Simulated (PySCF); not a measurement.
AlF, singlet, at a GFN2-xTB geometry (such geometries of metal compounds can be far from the true shape); PBE/aug-cc-pVDZ, IEF-PCM(chloroform) in PySCF.

PySCF was given this input:
```python
from pyscf import gto, scf, dft, solvent

mol = gto.Mole()
mol.atom = '''
    Al   -0.00000000   -0.00000000   -0.67649724
    F     0.00000000    0.00000000    0.97716268
'''
mol.basis = 'aug-cc-pvdz'
mol.verbose = 4
mol.build()

mf = dft.RKS(mol)
mf.xc = 'pbe'
mf = mf.PCM()
mf.with_solvent.method = 'IEF-PCM'
mf.with_solvent.eps = 4.7113
mf.kernel()
```

Task: What does PySCF print? Leave out banner, timings and long lists.

Result: 
```
PySCF version 2.14.0

[INPUT] verbose = 4
[INPUT] num. atoms = 2
[INPUT] num. electrons = 22
[INPUT] charge = 0
[INPUT] spin (= nelec alpha-beta = 2S) = 0
[INPUT] symmetry False subgroup None
[INPUT] Mole.unit = angstrom
[INPUT] Symbol           X                Y                Z      unit          X                Y                Z       unit  Magmom
[INPUT]  1 Al     0.000000000000   0.000000000000  -0.676497240000 AA    0.000000000000   0.000000000000  -1.278394507624 Bohr   0.0
[INPUT]  2 F      0.000000000000   0.000000000000   0.977162680000 AA    0.000000000000   0.000000000000   1.846569844346 Bohr   0.0

nuclear repulsion = 37.4404270967878
number of shells = 16
number of NR pGTOs = 85
number of NR cGTOs = 50
basis = aug-cc-pvdz
ecp = {}

******** <class 'pyscf.solvent._attach_solvent.PCMRKS'> ********
method = PCMRKS
initial guess = minao
damping factor = 0
level_shift factor = 0
DIIS = <class 'pyscf.scf.diis.CDIIS'>
diis_start_cycle = 1
diis_space = 8
diis_damp = 0
SCF conv_tol = 1e-09
SCF conv_tol_grad = None
SCF max_cycles = 50
direct_scf = True
direct_scf_tol = 1e-13
XC library pyscf.dft.libxc version 7.1.2
    S. Lehtola, C. Steigemann, M. J. T. Oliveira, and M. A. L. Marques,  SoftwareX 7, 1–5 (2018)
XC functionals = pbe
    J. P. Perdew, K. Burke, and M. Ernzerhof,  Phys. Rev. Lett. 77, 3865 (1996)
    J. P. Perdew, K. Burke, and M. Ernzerhof,  Phys. Rev. Lett. 78, 1396 (1997)
    J. P. Perdew, K. Burke, and M. Ernzerhof,  Phys. Rev. Lett. 77, 3865 (1996)
    J. P. Perdew, K. Burke, and M. Ernzerhof,  Phys. Rev. Lett. 78, 1396 (1997)
radial grids:
    Treutler-Ahlrichs [JCP 102, 346 (1995); DOI:10.1063/1.469408] (M4) radial grids

becke partition: Becke, JCP 88, 2547 (1988); DOI:10.1063/1.454033
pruning grids: <function nwchem_prune>
grids dens level: 3
symmetrized grids: False
atomic radii adjust function: <function treutler_atomic_radii_adjust>
small_rho_cutoff = 0
******** <class 'pyscf.solvent.pcm.PCM'> (In testing) ********

WARN: PCM is an experimental feature. It is still in testing.
Features and APIs may be changed in the future.

lebedev_order = 29 (302 grids per sphere)
eps = 4.7113
frozen = False
Set gradient conv threshold to 3.16228e-05
Initial guess from minao.
tot grids = 33448
PCM E_diel = -0.000350127249291635
Solvent Energy = -0.000350127249291635
init E= -342.093485595038
  HOMO = -0.218461330846903  LUMO = -0.0664960079968039  gap/eV = 4.13519
PCM E_diel = -0.00880603543323907
Solvent Energy = -0.00880603543323907
cycle= 1 E= -342.047360802855  delta_E= 0.0461  |g|= 0.617  |ddm|= 0.911
  HOMO = -0.173970212746213  LUMO = -0.0500793651306845  gap/eV = 3.37124
PCM E_diel = -0.0117118600954007
Solvent Energy = -0.0117118600954007
cycle= 2 E= -341.347922806036  delta_E= 0.699  |g|= 2.05  |ddm|= 1.37
  HOMO = -0.218370886991108  LUMO = -0.0654114623956029  gap/eV = 4.16224
PCM E_diel = -0.00483512596760305
Solvent Energy = -0.00483512596760305
cycle= 3 E= -342.117217684262  delta_E= -0.769  |g|= 0.0192  |ddm|= 1.03
  HOMO = -0.217492416408393  LUMO = -0.0640808673296947  gap/eV = 4.17454
PCM E_diel = -0.00453655028436206
Solvent Energy = -0.00453655028436206
cycle= 4 E= -342.117262075007  delta_E= -4.44e-05  |g|= 0.0173  |ddm|= 0.0475
  HOMO = -0.217161274710212  LUMO = -0.0639340290308491  gap/eV = 4.16953
PCM E_diel = -0.0046487565034667
Solvent Energy = -0.0046487565034667
cycle= 5 E= -342.117322106485  delta_E= -6e-05  |g|= 0.00137  |ddm|= 0.0123
  HOMO = -0.217278725188193  LUMO = -0.0639993443851283  gap/eV = 4.17094
PCM E_diel = -0.0046543788807516
Solvent Energy = -0.0046543788807516
cycle= 6 E= -342.117322432033  delta_E= -3.26e-07  |g|= 0.00015  |ddm|= 0.000965
  HOMO = -0.217261036508372  LUMO = -0.0639874715637177  gap/eV = 4.17079
PCM E_diel = -0.0046553656285492
Solvent Energy = -0.0046553656285492
cycle= 7 E= -342.117322437486  delta_E= -5.45e-09  |g|= 2.2e-05  |ddm|= 0.000167
  HOMO = -0.217262015644867  LUMO = -0.0639879712995019  gap/eV = 4.17080
PCM E_diel = -0.00465548167549898
Solvent Energy = -0.00465548167549898
cycle= 8 E= -342.117322437567  delta_E= -8.13e-11  |g|= 9.63e-07  |ddm|= 1.55e-05
  HOMO = -0.217261960926257  LUMO = -0.0639879503246792  gap/eV = 4.17080
PCM E_diel = -0.00465547431992894
Solvent Energy = -0.00465547431992894
Extra cycle  E= -342.117322437566  delta_E= 1.48e-12  |g|= 6.99e-07  |ddm|= 1.64e-06
converged SCF energy = -342.117322437566
```
